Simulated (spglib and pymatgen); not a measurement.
Simulated powder pattern, Fe Kα, λ = 1.93735 Å (kinematic, ideal powder, no thermal factors, no anomalous dispersion; the 14 strongest lines at most, above 1 %, up to 2θ = 90°):

| 2θ (°) | I/Imax (%) |
|---|---|
| 13.17 | 16 |
| 29.85 | 2.6 |
| 35.44 | 100 |
| 40.23 | 17 |
| 41.53 | 13 |
| 41.67 | 16 |
| 44.80 | 9.4 |
| 59.20 | 12 |
| 59.31 | 12 |
| 60.30 | 16 |
| 70.02 | 16 |
| 71.83 | 13 |
| 72.02 | 15 |
| 74.99 | 12 |

Q: Which structure gives this pattern?
A. Er5(MoO6)2, C2/m (No. 12), a = 12.2691 Å, b = 5.9541 Å, c = 7.2936 Å, α = γ = 90.00°, β = 107.36°
B. FeBiO3, Pnma (No. 62), a = 5.6764 Å, b = 7.7967 Å, c = 5.4363 Å, α = β = γ = 90.00°
C. Bi2TeO6, Cmce (No. 64), a = 5.3722 Å, b = 16.6139 Å, c = 5.3831 Å, α = β = γ = 90.00°
D. Bi2MoO6, Cmce (No. 64), a = 5.4466 Å, b = 16.8993 Å, c = 5.4640 Å, α = β = γ = 90.00°

A: D, Bi2MoO6, Cmce (No. 64), a = 5.4466 Å, b = 16.8993 Å, c = 5.4640 Å, α = β = γ = 90.00°

Other candidates: Er5(MoO6)2, DFT-relaxed, Materials Project mp-1105166; FeBiO3, DFT-relaxed, Materials Project mp-645159; Bi2TeO6, DFT-relaxed, Materials Project mp-27251.

The structure is the DFT-relaxed one (GGA, GGA+U or r2SCAN) of Materials Project entry mp-555658. Worked out with spglib and pymatgen to 0.01 Å.
